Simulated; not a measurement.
A self-consistent single point of MgSe (I4mm, 2 atoms in the cell) with the unnamed code.

Computed with PBE, norm-conserving files (source: dft) (plane waves; the unnamed code).

The change in words: lattice scaled by 0.98; basis.ecutwfc: 420 eV → 820 eV; hamiltonian.pseudopotentials: {kind: paw} (the program's default PAW files) → {kind: nc, source: dft}. Reference geometry:
```xyz
2
Lattice="0.0000 2.7437 2.7437 2.7437 0.0000 2.7437 2.7437 2.7437 0.0000" Properties=species:S:1:pos:R:3 pbc="T T T"
Mg     0.0000     0.0000     0.0500
Se     2.7437     2.7437     2.7437
```

Reference input (self-consistent single point, DFT, PBE, plane waves, PAW files): basis.ecutwfc = 420 eV; kpoints.mp_grid.grid = 8 8 8; hamiltonian.xc = pbe; hamiltonian.pseudopotentials = {kind: paw} (the program's default PAW files); scf.occupations.method = fermi_dirac; scf.occupations.width = 0.02 eV. This run's input differs from it in these lines:

Input for the unnamed code:
```diff
@@ -2,5 +2,5 @@
   lattice:
-    - [0.000000, 2.743650, 2.743650]
-    - [2.743650, 0.000000, 2.743650]
-    - [2.743650, 2.743650, 0.000000]
+    - [0.000000, 2.688777, 2.688777]
+    - [2.688777, 0.000000, 2.688777]
+    - [2.688777, 2.688777, 0.000000]
   atoms:
@@ -9,3 +9,3 @@
 basis:
-  ecutwfc: 420.0 eV
+  ecutwfc: 820.0 eV
 kpoints:
@@ -14,3 +14,3 @@
   xc: pbe
-  pseudopotentials: { paw: { folder: ./paw }, kind: paw }
+  pseudopotentials: { kind: nc, source: dft }
 scf:
```

The program printed (abridged):

```
SCF iter   1: F=—  HF=-4916.314834 eV  |F-HF|=—  |Δ(HF+E_count)|=         —  Δρ=6.92e-2  dr2=9.34e-1  ethr=3.10e-3  ⟨swp⟩=6.0  Hψ=5583  notcnv=0
all-band conjugate gradients solve this SCF's bands
preconditioner: auto → none
SCF iter   2: F=—  HF=-4915.887119 eV  |F-HF|=—  |Δ(HF+E_count)|=   4.28e-1  Δρ=2.41e-2  dr2=8.87e-2  ethr=3.10e-3  ⟨swp⟩=4.0  Hψ=2715  notcnv=0
SCF iter   3: F=—  HF=-4915.873231 eV  |F-HF|=—  |Δ(HF+E_count)|=   1.39e-2  Δρ=8.15e-3  dr2=6.90e-3  ethr=3.41e-4  ⟨swp⟩=3.1  Hψ=2009  notcnv=0
SCF iter   4: F=—  HF=-4915.875068 eV  |F-HF|=—  |Δ(HF+E_count)|=   1.84e-3  Δρ=1.55e-3  dr2=2.35e-4  ethr=2.65e-5  ⟨swp⟩=3.6  Hψ=1992  notcnv=0
SCF iter   5: F=—  HF=-4915.875211 eV  |F-HF|=—  |Δ(HF+E_count)|=   1.43e-4  Δρ=1.14e-4  dr2=1.99e-6  ethr=9.03e-7  ⟨swp⟩=2.0  Hψ=1239  notcnv=0
SCF iter   6: F=—  HF=-4915.875327 eV  |F-HF|=—  |Δ(HF+E_count)|=   1.16e-4  Δρ=1.93e-5  dr2=6.80e-8  ethr=3.85e-10  ⟨swp⟩=9.0  Hψ=5420  notcnv=0
SCF iter   7: F=-4915.875327 eV  HF=-4915.875327 eV  |F-HF|=1.00e-8  |Δ(HF+E_count)|=   6.87e-9  Δρ=6.49e-6  dr2=1.32e-8  ethr=2.62e-10  ⟨swp⟩=3.0  Hψ=3952  notcnv=0
SCF 1 converged in 7 iterations: F = -4915.875327 eV  dr2 = 1.32e-8
Free energy (F): -4915.875327 eV
Internal energy: -4915.875327 eV  (E = F + TS)
E sigma→0 (E₀):  -4915.875327 eV
Fermi energy:    9.574274 eV
--- Forces (eV/Å), atoms counted from 1 ---
  atom   1  Mg     0.00000000     0.00000000    -0.15509392
  atom   2  Se     0.00000000     0.00000000     0.15549215
--- Stress (GPa, compression-positive) ---
        4.992616       0.000000       0.000000
        0.000000       4.992616       0.000000
        0.000000      -0.000000       5.267368
  P = ⅓ Tr σ = 5.0842 GPa (50.842 kbar)
  The stress holds the Pulay correction. Without it, at fixed plane waves, as pw.x and ABINIT print it: P = -65.9390 GPa
```

The run converged in 7 iterations. Against the reference run the pressure goes from 0.77 to 5.08 GPa, the largest force goes from 0.111 to 0.155 eV/Å and the gap on the mesh goes from 1.791 to 1.887 eV.

The starting cell has typed, rounded lattice constants, without a prior relaxation at this level. Its lattice was rescaled by up to half a per cent. One atom was moved a little off its site on purpose. For this run, on top of that: lattice scaled by 0.98. The unnamed code's pressure includes its estimate of the finite-basis (Pulay) stress. Without the estimate this run gives -65.94 GPa. The cutoff lies below the one recommended for these files.
